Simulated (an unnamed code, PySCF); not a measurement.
PbBr2, SMILES [Br][Pb][Br] (connectivity only; charge and spin as stated), neutral, multiplicity 1.

Geometry optimised at r2SCAN-D4/def2-SVP. The isomer is the one that the SMILES or the coordinates give; other isomers of the formula were not compared. The def2 effective core potentials stand for the cores of Pb; spin–orbit coupling is left out.

Vertical ionisation energy (IE) and electron affinity (EA) in eV. Rows of orbital energies are one-electron estimates. Where ΔSCF, EOM or ADC give a negative EA the extra electron is unbound and the value depends on the basis.

```json
[
 {"level": "−ε(HOMO), −ε(LUMO), HF/def2-TZVPD (PySCF)", "IE": "10.15", "EA": "0.75"},
 {"level": "−ε(HOMO), −ε(LUMO), PBE/def2-TZVPD (PySCF)", "IE": "6.75", "EA": "3.93"},
 {"level": "ΔSCF, PBE0/def2-SVPD (unnamed code), final states of multiplicity 2 and 2", "IE": "9.81", "EA": "1.66"},
 {"level": "ΔSCF, PBE/def2-SVPD (unnamed code), final states of multiplicity 2 and 2", "IE": "[?]", "EA": "[?]"}
]
```

Question: Complete the blanks. (An estimate is asked for; the answer gives what the named calculation found.)

Answer: 
- ΔSCF, PBE/def2-SVPD (unnamed code), final states of multiplicity 2 and 2, IE: 9.54
- ΔSCF, PBE/def2-SVPD (unnamed code), final states of multiplicity 2 and 2, EA: 1.50

Question: What vertical singlet–triplet gap does ΔSCF give with PBE0/def2-SVPD (unnamed code) and with PBE/def2-SVPD (unnamed code)? (The exact figures need the calculation; the answer reports its results.)

Answer: 3.04 and 2.99 eV (triplet above singlet where positive).
